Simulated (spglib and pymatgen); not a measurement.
# Nd2CuGe6: one structure

```
CELL_PARAMETERS angstrom
      4.16393     0.00000     0.00000
      0.00000     2.05687    10.96598
      0.00000    -2.05687    10.96598
ATOMIC_POSITIONS crystal
  Nd 0.00000 0.99694 0.99694
  Nd 0.00000 0.33005 0.33005
  Cu 0.50000 0.77381 0.77381
  Ge 0.00000 0.71602 0.71602
  Ge 0.00000 0.60274 0.60274
  Ge 0.50000 0.45088 0.45088
  Ge 0.50000 0.88176 0.88176
  Ge 0.50000 0.10143 0.10143
  Ge 0.50000 0.21539 0.21539
```

**Question.** Compute the reciprocal basis b1, b2, b3 (a_i·b_j = 2π δ_ij).

**Answer.** rows in 1/Å:
```
 1.5090   0.0000   0.0000
 0.0000   1.5274   0.2865
 0.0000  -1.5274   0.2865
```

Zone volume 1.321 Å⁻³.

**Question.** Reduce the Γ-centred 8×8×8 Monkhorst–Pack mesh by symmetry and time reversal: how many points are left?

**Answer.** 105 of 512.

Coordinates from mp-1092251 of the Materials Project (computed, not measured). (spglib and pymatgen; tolerance 0.01 Å.)
